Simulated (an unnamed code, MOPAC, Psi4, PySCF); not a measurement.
Species: NaH, net charge 0, singlet state. SMILES: [NaH]
Geometry: optimised at B3LYP-D3(BJ)/def2-TZVP (unnamed code).

Quantity: vertical electron affinity to the doublet, in eV. Set-up: open shells spin-unrestricted; non-relativistic; each state is the SCF solution reached for its charge and spin; no spin-orbit coupling; 6-31G* and kin with 6d, 5d where marked; 6-311+G** with 5d, 6d on Na to Ar in the unnamed code. First-principles rows: single points at B3LYP-D3(BJ) geometries (unnamed code). Semi-empirical rows: differences of heats of formation at the shared geometry for vertical values.

| level | program | vertical electron affinity to the doublet (eV) |
|---|---|---|
| PM6 | MOPAC | -0.30 |
| HF/6-311+G** | unnamed code | 0.27 |
| PBE/6-31G* | unnamed code | 0.26 |
| B3LYP/STO-3G | unnamed code | -10.87 |
| B3LYP/3-21G | unnamed code | 0.28 |
| B3LYP/6-31G* | unnamed code | 0.26 |
| B3LYP/6-311+G** | unnamed code | 0.42 |
| M06-2X/6-31G* (5d) | PySCF | 0.10 |
| wB97X-D/6-31G* | Psi4 | 0.16 |
| PBE/def2-TZVPD | unnamed code | 0.34 |
| PBE0/def2-TZVPD | unnamed code | 0.36 |
| wB97X-V/def2-TZVPD | unnamed code | 0.23 |

No value to compare with is used here. The 9 habitual levels span -10.87 (B3LYP/STO-3G) to 0.42 eV (B3LYP/6-311+G**); PBE0/def2-TZVPD gives 0.36.

The levels are drawn from those run, B3LYP/6-31G* more often than the rest, none by its result; runs whose electronic state is in doubt are left out.
